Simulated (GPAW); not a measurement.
# fluorite (ZrO2)₁₋ₓ(TiO2)ₓ at x = 0.25: the O K absorption edge

What does the O K edge look like in fluorite (ZrO2)₁₋ₓ(TiO2)ₓ at x = 0.25?

Main program and level: GPAW 26.7.0; X-ray absorption from dipole matrix elements to empty bands, plane-wave PAW LDA.

## 1. The starting structure

The cell holds 24 atoms: 6 Zr, 16 O and 2 Ti. Its edges and angles: a = 10.065 Å, b = 5.032 Å, c = 5.032 Å, α = 90.0°, β = 90.0°, γ = 90.0°. 24-atom fluorite cell, 2 of 8 Zr sites taken by Ti at random, lattice constants typed for the ends and interpolated (Vegard).

Coordinates:

```xyz
24
Lattice="10.0650 0.0000 0.0000 0.0000 5.0325 0.0000 0.0000 0.0000 5.0325" Properties=species:S:1:pos:R:3 pbc="T T T"
Zr   10.0614    0.0063    0.0038
O     1.2835    1.2630    1.2700
O     3.8050    3.7811    3.7910
Zr    0.0045    2.5302    2.5198
O     1.2540    3.7925    3.7886
O     3.8302    1.2417    1.2584
Zr    2.4832    5.0320    2.5241
O     3.7711    1.2558    3.7851
O     1.2793    3.7713    1.2470
Zr    2.5080    2.4915    5.0311
O     3.7840    3.7753    1.2440
O     1.2590    1.2774    3.7636
Ti    5.0492    0.0165    0.0264
O     6.3026    1.2618    1.2616
O     8.8040    3.7798    3.7854
Zr    5.0364    2.5181    2.5173
O     6.3308    3.7651    3.7677
O     8.8228    1.2599    1.2655
Zr    7.5465    5.0185    2.5339
O     8.8470    1.2677    3.7774
O     6.2990    3.7778    1.2491
Ti    7.5667    2.5143    5.0285
O     8.8141    3.7865    1.2648
O     6.2502    1.2617    3.7800
```

## 2. Relaxation

The cell was built by hand, so its atoms are relaxed first: near-edge features follow bond lengths closely.

Input file relax.py:

```python
import numpy as np
from ase import Atoms
from ase.parallel import parprint, paropen
from gpaw import GPAW, PW, FermiDirac, Mixer, MixerDif, setup_paths
from ase.optimize import BFGS

atoms = Atoms('ZrO2ZrO2ZrO2ZrO2TiO2ZrO2ZrO2TiO2',
    cell=[[10.065, 0, 0],
     [0, 5.0325, 0],
     [0, 0, 5.0325]],
    scaled_positions=[[0.999647, 0.001255, 0.000746],
     [0.127522, 0.250963, 0.252351],
     [0.378042, 0.751337, 0.753307],
     [0.000448, 0.502772, 0.500712],
     [0.12459, 0.753607, 0.752834],
     [0.380551, 0.246731, 0.250045],
     [0.246716, 0.999894, 0.501552],
     [0.374673, 0.249535, 0.75214],
     [0.127103, 0.749385, 0.247791],
     [0.249178, 0.49509, 0.999714],
     [0.375952, 0.750176, 0.247201],
     [0.125085, 0.253837, 0.747861],
     [0.501662, 0.003286, 0.005245],
     [0.626188, 0.250728, 0.250687],
     [0.874719, 0.751073, 0.752183],
     [0.50039, 0.500361, 0.500202],
     [0.628988, 0.748163, 0.748683],
     [0.876582, 0.250355, 0.251465],
     [0.74978, 0.997218, 0.503501],
     [0.878988, 0.251901, 0.750603],
     [0.625837, 0.75069, 0.248199],
     [0.751787, 0.499609, 0.999197],
     [0.875714, 0.7524, 0.251333],
     [0.620985, 0.250704, 0.751118]],
    pbc=True)
atoms.calc = GPAW(legacy_gpaw=True, mode=PW(500, force_complex_dtype=True), xc='LDA', setups={},
    kpts={'size': (2, 3, 3), 'gamma': True}, occupations=FermiDirac(0.08),
    charge=0, mixer=Mixer(0.1, 5, 50), maxiter=150,
    convergence={'density': 0.0001, 'eigenstates': 1e-6}, txt='relax.txt')
steps = []
opt = BFGS(atoms, logfile='-')
opt.attach(lambda: steps.append([atoms.get_potential_energy(), float(np.linalg.norm(atoms.get_forces(), axis=1).max())]))
done = opt.run(fmax=0.05, steps=30)
out = dict(done=bool(done), steps=steps, frac=atoms.get_scaled_positions().tolist())
import json
with paropen('out.json', 'w') as f:
    json.dump(out, f)
```

Run with:

```
OMP_NUM_THREADS=1 mpirun -n 4 gpaw python relax.py
```

Numbers of over 12 decimals in the logs are rounded to 6 here.

What it wrote:

```text
Input parameters:
  convergence: {density: 0.0001,
                eigenstates: 1e-06}
  kpts: {gamma: True,
         size: (2, 3, 3)}
  maxiter: 150
  mixer: {backend: pulay,
          beta: 0.1,
          method: separate,
          nmaxold: 5,
          weight: 50}
  mode: {ecut: 500.0,
         force_complex_dtype: True,
         name: pw}
  occupations: {fixmagmom: False,
                name: fermi-dirac,
[...]
22 O    -0.02832    0.01162    0.00058
 23 O     0.02041   -0.02650    0.01457
Step     Time          Energy          fmax
BFGS:    0 02:49:01     -233.274315        1.178458
BFGS:    1 02:49:42     -233.409070        0.932528
BFGS:    2 02:50:27     -233.542981        0.431296
BFGS:    3 02:51:00     -233.559200        0.317436
[...]
BFGS:   29 03:07:53     -236.148616        0.094625
BFGS:   30 03:08:27     -236.150859        0.096019
[key lines of the parts left out:]
Converged after 8 iterations.
Dipole moment: (0.437709, -0.970654, -0.000524) |e|*Ang
Free energy:   -236.150859
Fermi level: 8.69516
```

Elapsed: 21 min, on 4 MPI ranks of Arm Neoverse V2, shared host; peak memory 0.36 GiB; 83 min of CPU time.

In 30 steps the energy fell by 2877 meV (energies extrapolated to zero smearing) and the largest force to 0.096 eV/Å, short of the goal but small enough for a spectrum. Atom 11 (O; the text counts from 1, the script from 0) is among those that moved most, by 0.44 Å.

## 3. The field without a hole

The ground state comes first: it tells whether the system has a gap, which decides how the excited electron is treated.

Input file scf.py:

```python
import numpy as np
from ase import Atoms
from ase.parallel import parprint, paropen
from gpaw import GPAW, PW, FermiDirac, Mixer, MixerDif, setup_paths
from gpaw.test import gen
setup_paths.insert(0, '.')
gen('O', name='nch1s', xcname='LDA', corehole=(1, 0, 0), write_xml=True)
from gpaw.mpi import world
world.barrier()

atoms = Atoms('ZrO2ZrO2ZrO2ZrO2TiO2ZrO2ZrO2TiO2',
    cell=[[10.065, 0, 0],
     [0, 5.0325, 0],
     [0, 0, 5.0325]],
    scaled_positions=[[0.9983501, 0.9953602, 0.9980761],
     [0.1500059, 0.2557871, 0.2533817],
     [0.4040413, 0.7858876, 0.7925867],
     [0.0011295, 0.4964424, 0.4992208],
     [0.1496947, 0.7459062, 0.7531864],
     [0.4028162, 0.2247193, 0.2205743],
     [0.2510037, 0.0036186, 0.5064831],
     [0.3519761, 0.2974338, 0.7122916],
     [0.101926, 0.7546698, 0.2519708],
     [0.2536277, 0.5041479, 0.0060995],
     [0.3493646, 0.7091518, 0.3017191],
     [0.1028936, 0.24496, 0.7535556],
     [0.5051995, 0.0110189, 0.0019337],
     [0.6526227, 0.3112608, 0.2514618],
     [0.9005158, 0.7879301, 0.706236],
     [0.5017303, 0.5031046, 0.4999125],
     [0.654375, 0.6859471, 0.7346585],
     [0.9026668, 0.2002613, 0.2957771],
     [0.7494824, 0.9975619, 0.4960409],
     [0.8491629, 0.2750192, 0.7854268],
     [0.5971083, 0.8140321, 0.2561124],
     [0.7471516, 0.4979944, 0.9934504],
     [0.8483222, 0.7136913, 0.2133471],
     [0.599046, 0.1888765, 0.7369951]],
    pbc=True)
atoms.calc = calc = GPAW(legacy_gpaw=True, mode=PW(500, force_complex_dtype=True), xc='LDA', setups={2: 'nch1s'},
    kpts={'size': (2, 4, 4), 'gamma': True}, occupations=FermiDirac(0.05),
    charge=0, mixer=Mixer(0.1, 5, 50), maxiter=150,
    convergence={'density': 0.0001, 'eigenstates': 1e-6}, txt='scf.txt')
energy = atoms.get_potential_energy() + calc.get_reference_energy()
ef = calc.get_fermi_level()
out = dict(energy=energy, fermi=ef, forces=atoms.get_forces().tolist())
parprint(f'all-electron energy {energy:.4f} eV, Fermi level {ef:.4f} eV')
ev = np.array([[calc.get_eigenvalues(k, s) for k in range(len(calc.get_ibz_k_points()))] for s in range(calc.get_number_of_spins())])
out['homo'], out['lumo'], out['counts'] = ev[ev < ef].max(), ev[ev > ef].min(), sorted(set((ev < ef).sum((0, 2)).tolist()))
out['filled'] = (ev[:, 0] < ef).sum(1).tolist()
import json
with paropen('out.json', 'w') as f:
    json.dump(out, f)
```

Run with:

```
OMP_NUM_THREADS=1 mpirun -n 4 gpaw python scf.py
```

What it wrote:

```text
Input parameters:
  convergence: {density: 0.0001,
                eigenstates: 1e-06}
  kpts: {gamma: True,
         size: (2, 4, 4)}
  maxiter: 150
  mixer: {backend: pulay,
          beta: 0.1,
          method: separate,
          nmaxold: 5,
          weight: 50}
  mode: {ecut: 500.0,
         force_complex_dtype: True,
         name: pw}
  occupations: {fixmagmom: False,
                name: fermi-dirac,
                width: 0.05}
  setups: {2: nch1s}

Initialize ...

[... PAW data sets ...]

Reference energy: -665513.803385  # eV

Spin-paired calculation

[... convergence settings ...]
Symmetries present (total): 1
  [... symmetry matrices ...]

32 k-points: 2 x 4 x 4 Monkhorst-Pack grid + [1/4,1/8,1/8]
20 k-points in the irreducible part of the Brillouin zone
       k-points in crystal coordinates                weights
   0:     0.00000000    0.00000000    0.00000000          1/32
   1:     0.00000000    0.00000000    0.25000000          2/32
   2:     0.00000000    0.00000000    0.50000000          1/32
   3:     0.00000000    0.25000000   -0.25000000          2/32
   4:     0.00000000    0.25000000    0.00000000          2/32
   5:     0.00000000    0.25000000    0.25000000          2/32
   6:     0.00000000    0.25000000    0.50000000          2/32
   7:     0.00000000    0.50000000    0.00000000          1/32
   8:     0.00000000    0.50000000    0.25000000          2/32
   9:     0.00000000    0.50000000    0.50000000          1/32
          ...
  19:     0.50000000    0.50000000    0.50000000          1/32

Wave functions: Plane wave expansion
  Cutoff energy: 500.000 eV
  Number of coefficients (min, max): 6400, 6486
  Pulay-stress correction: 0.000000 eV/Ang^3 (de/decut=0.000000)
  Using FFTW library
  Wavefunction extrapolation:
    Improved wavefunction reuse through dual PAW basis

Occupation numbers: Fermi-Dirac:
  width: 0.0500  # eV

Eigensolver
   Davidson(niter=2)

Densities:
  Coarse grid: 54*27*27 grid
  Fine grid: 108*54*54 grid
  Total Charge: 0.000000

Density mixing:
  Method: separate
  Backend: pulay
  Linear mixing parameter: 0.1
  old densities: 5
  Width of damping distribution: 1.1
  Damping of long wavelength oscillations: 50

[... Hamiltonian set-up ...]
Number of atoms: 24
Number of atomic orbitals: 168
Number of bands in calculation: 120
Number of valence electrons: 192
Bands to converge: occupied

... initialized

Initializing position-dependent things.

Density initialized from atomic densities
Creating initial wave functions:
  120 bands from LCAO basis set

    .------------------------Zr
   /|                        |
  / |  O     O       Ti   O  |
 *  |              O   Or    |
 |  O      O   ZrO           |
 | Zr O     O     O          |
 |  .--Zr---------------O----.
 | /  O  Zr O     O     O   /
 |/                        /
 *------------Ti----------*

Atomic positions and initial magnetic moments

Positions:
   0 Zr    10.048394    5.009150    5.022818    ( 0.0000,  0.0000,  0.0000)
   1 O      1.509809    1.287249    1.275143    ( 0.0000,  0.0000,  0.0000)
   2 O      4.066676    3.954979    3.988693    ( 0.0000,  0.0000,  0.0000)
   3 Zr     0.011368    2.498346    2.512329    ( 0.0000,  0.0000,  0.0000)
   4 O      1.506677    3.753773    3.790411    ( 0.0000,  0.0000,  0.0000)
   5 O      4.054345    1.130900    1.110040    ( 0.0000,  0.0000,  0.0000)
   6 Zr     2.526352    0.018211    2.548876    ( 0.0000,  0.0000,  0.0000)
[...]
21 Ti     7.520081    2.506157    4.999539    ( 0.0000,  0.0000,  0.0000)
  22 O      8.538363    3.591651    1.073669    ( 0.0000,  0.0000,  0.0000)
  23 O      6.029398    0.950521    3.708928    ( 0.0000,  0.0000,  0.0000)

Unit cell:
           periodic     x           y           z      points  spacing
  1. axis:    yes   10.065000    0.000000    0.000000    54     0.1864
  2. axis:    yes    0.000000    5.032500    0.000000    27     0.1864
  3. axis:    yes    0.000000    0.000000    5.032500    27     0.1864

  Lengths:  10.065000   5.032500   5.032500
  Angles:   90.000000  90.000000  90.000000

Effective grid spacing dv^(1/3) = 0.1864

iter:   1  -266.175651
iter:   2  -249.886353   -0.49  -0.90
iter:   3  -237.015538   +0.13  -1.01
iter:   4  -236.650825   -1.31  -1.39
iter:   5  -237.498400   -1.58  -1.41
iter:   6  -236.695864   -0.77  -1.48
iter:   7  -236.202952   -2.39  -1.93
iter:   8  -236.099894   -2.04  -2.22
iter:   9  -236.123827   -2.78  -2.59
iter:  10  -236.085795c  -2.87  -2.45
iter:  11  -236.084884c  -2.87  -2.86
iter:  12  -236.083702c  -4.16  -3.17
iter:  13  -236.083494c  -4.98  -3.30
iter:  14  -236.083318c  -4.85  -3.34
iter:  15  -236.083344c  -5.27  -3.68
iter:  16  -236.083358c  -5.34  -3.87
iter:  17  -236.083327c  -6.24c -4.08c

Converged after 17 iterations.

Dipole moment: (0.438643, -0.970530, -0.000493) |e|*Ang

Energy contributions relative to reference atoms: (reference = -665513.803385)

Kinetic:       +164.299606
Potential:     -188.164873
External:        +0.000000
XC:            -213.413846
Entropy (-ST):   -0.000000
Local:           +1.195787
SIC:             +0.000000
--------------------------
Free energy:   -236.083327
Extrapolated:  -236.083327

Showing only first 2 kpts
 Kpt  Band  Eigenvalues  Occupancy
  0    94      7.03724    2.00000
  0    95      7.04712    2.00000
  0    96     10.46227    0.00000
  0    97     10.47345    0.00000

  1    94      6.95288    2.00000
  1    95      7.04141    2.00000
  1    96     10.46544    0.00000
  1    97     10.54426    0.00000

Fermi level: 8.47296

Gap: 3.221 eV
Transition (v -> c):
  (s=0, k=2, n=95, [0.00, 0.00, 0.50]) -> (s=0, k=19, n=96, [0.50, 0.50, 0.50])
Direct/indirect transitions are different
Direct gap: 3.308 eV
Transition at: (s=0, k=2, n=95, [0.00, 0.00, 0.50])

Forces in eV/Ang:
  0 Zr    0.02876    0.03196    0.02541
  1 O     0.01269    0.02327    0.00858
  2 O     0.00558   -0.01781   -0.00741
  3 Zr    0.05110   -0.01817   -0.00336
  4 O    -0.04692   -0.01928    0.00289
  5 O    -0.00530   -0.07601   -0.05773
  6 Zr   -0.03282    0.05004   -0.00551
[...]
21 Ti    0.02288    0.05082   -0.02098
 22 O    -0.02724    0.01010   -0.00116
 23 O     0.02152   -0.02255    0.01675
Scalar-relativistic atomic LDA calculation for O (Oxygen, Z=8)
Core hole in 1s state (1s occupation: 2.0)
300 radial gridpoints.
|------------------------------------------------|
|------------------------------------------------|
[... the atom generator's iteration count ...]

Energy contributions:
-------------------------
Kinetic:      +74.266897
XC:            -7.772280
Potential:   -141.018865
-------------------------
Total:        -74.524248

state      eigenvalue         ekin         rmax
-----------------------------------------------
1s^2.0 :   -18.772897    28.821965        0.130
2s^2.0 :    -0.872866     3.204810        0.874
2p^4.0 :    -0.337925     2.553337        0.813
-----------------------------------------------
(units: Bohr and Hartree)

Generating PAW setup
Kinetic energy of the core from tauc = 57.689706
Cutoffs:
rc(s)=1.300
rc(p)=1.130
rc(d)=1.170
rc(vbar)=1.300
rc(comp)=1.260
rc(nct)=1.300

Kinetic energy of the core states: 57.643930
Charge: 0.0
Core electrons: 2.0
Valence electrons: 6.0
Pseudo-core charge: 0.000776
Shape function alpha=6.299
Pseudo-electron charge 5.666261
state    eigenvalue         norm
--------------------------------
2s(2) :    -0.872866     1.079797
*s    :     0.127134
2p(4) :    -0.337925     0.876472
*p    :     0.662075
*d    :     0.000000
--------------------------------

Diagonalizing with gridspacing h=0.050

state   all-electron     PAW
-------------------------------
2s:      -0.872866    -0.873954
2p:      -0.337925    -0.341740
*d:                    0.050276
*f:                    0.077289
-------------------------------
all-electron energy -665749.8867 eV, Fermi level 8.4730 eV
```

Wall time 2.4 min (4 MPI ranks); peak memory 0.48 GiB.

The mesh shows a gap of 3.22 eV. The excited electron is kept all the same, so that all members of the series, with or without a gap, are treated alike.

## 4. Reference energy of the cell

The photon energy needs a difference of total energies, so the cell and mesh of the coming hole run are first run without a hole.

scf.py, as its differences from that of step 3:

```diff
@@ -40,3 +40,3 @@
 atoms.calc = calc = GPAW(legacy_gpaw=True, mode=PW(500, force_complex_dtype=True), xc='LDA', setups={2: 'nch1s'},
-    kpts={'size': (2, 4, 4), 'gamma': True}, occupations=FermiDirac(0.05),
+    kpts={'size': (2, 4, 4), 'gamma': True}, occupations=FermiDirac(0.02),
     charge=0, mixer=Mixer(0.1, 5, 50), maxiter=150,
```

What it wrote:

```text
Input parameters:
  convergence: {density: 0.0001,
                eigenstates: 1e-06}
  kpts: {gamma: True,
         size: (2, 4, 4)}
  maxiter: 150
  mixer: {backend: pulay,
          beta: 0.1,
          method: separate,
          nmaxold: 5,
          weight: 50}
  mode: {ecut: 500.0,
         force_complex_dtype: True,
         name: pw}
  occupations: {fixmagmom: False,
                name: fermi-dirac,
[...]
2s(2) :    -0.872866     1.079797
*s    :     0.127134
2p(4) :    -0.337925     0.876472
*p    :     0.662075
*d    :     0.000000
--------------------------------

Diagonalizing with gridspacing h=0.050

state   all-electron     PAW
-------------------------------
2s:      -0.872866    -0.873954
2p:      -0.337925    -0.341740
*d:                    0.050276
*f:                    0.077289
-------------------------------
all-electron energy -665749.8867 eV, Fermi level 7.9924 eV
[key lines of the parts left out:]
Converged after 17 iterations.
Dipole moment: (0.438643, -0.970530, -0.000493) |e|*Ang
Free energy:   -236.083327
Fermi level: 7.99238
```

Elapsed: 2.4 min, on 4 MPI ranks; peak memory 0.48 GiB.

Reference energy: -665749.887 eV with the cores included.

(Continued in part 2 of 2.)

[Banner, clock and machine lines of the logs are left out without a mark of their own.]

[Logs are printed without paths, hosts, clocks, repeated set-up lines and the standing remarks that a program may print on its own settings, such as how far it seeks lower states.]

[Hosts, paths, dates, database ids (printed as entryN), source tags and the programs' standing remarks are cut or masked in the printed files.]

[Lists of maxima count a maximum above −3 eV only where it reaches 4 % of the highest in the window and stands out from its surroundings by 2 % of it (1.5 % where it reaches 55 %); shoulders and weaker maxima are passed over, and of the rest the first, up to two pre-edge ones and the few strongest are named.]
